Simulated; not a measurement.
**AlNi in Fm-3m**

Space group Fm-3m (No. 225); a = b = c = 4.800 Å, α = β = γ = 90.00°

```tsv
atom	site	symmetry	x	y	z
Ni	4a	m-3m	0.0000	0.0000	0.0000
Al	4b	m-3m	0.5000	0.5000	0.5000
```

Problem. List all atoms of the conventional cell.

Solution. 8 atoms, in fractional coordinates:

| atom | x | y | z |
|---|---|---|---|
| Ni | 0.0000 | 0.0000 | 0.0000 |
| Ni | 0.0000 | 0.5000 | 0.5000 |
| Ni | 0.5000 | 0.0000 | 0.5000 |
| Ni | 0.5000 | 0.5000 | 0.0000 |
| Al | 0.0000 | 0.0000 | 0.5000 |
| Al | 0.0000 | 0.5000 | 0.0000 |
| Al | 0.5000 | 0.0000 | 0.0000 |
| Al | 0.5000 | 0.5000 | 0.5000 |

The structure was relaxed: PBEsol, not spin-polarised, no dispersion term. This is a model phase: the elements were set into a structure type, and it need not exist. Worked out with spglib and pymatgen to 0.01 Å.
